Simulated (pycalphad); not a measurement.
# Phase fractions of Al-0.9Ta (at.%)

All values are pycalphad results on the COST 507 light-alloy database (1999) (1 atm), not direct measurements. The database dates from 1999; later assessments differ in places, in temperatures and in the compounds included. Phase fractions are per mole of atoms. Kinetics are ignored, which matters at the lower temperatures.

| T (K) | liquid | AL3M_D022 | fcc |
|---|---|---|---|
| 1475 | 1.000 | - | - |
| 1400 | 0.993 | 0.007 | - |
| 1325 | [?] | [?] | - |
| 1250 | [?] | [?] | - |
| 1175 | 0.969 | 0.031 | - |
| 1100 | 0.966 | 0.034 | - |
| 1025 | 0.965 | 0.035 | - |
| 950 | 0.964 | 0.036 | - |
| 875 | - | 0.034 | 0.966 |
| 800 | - | 0.035 | 0.965 |
| 725 | - | 0.035 | 0.965 |
| 650 | - | 0.036 | 0.964 |
| 575 | - | 0.036 | 0.964 |
| 500 | - | 0.036 | 0.964 |

Q: Fill in the missing entries.

A: 
- 1325, liquid: 0.981
- 1325, AL3M_D022: 0.019
- 1250, liquid: 0.973
- 1250, AL3M_D022: 0.027

Database names, with the compositions (at.%) that they take in these runs: AL3M_D022: Al 75 Ta 25.
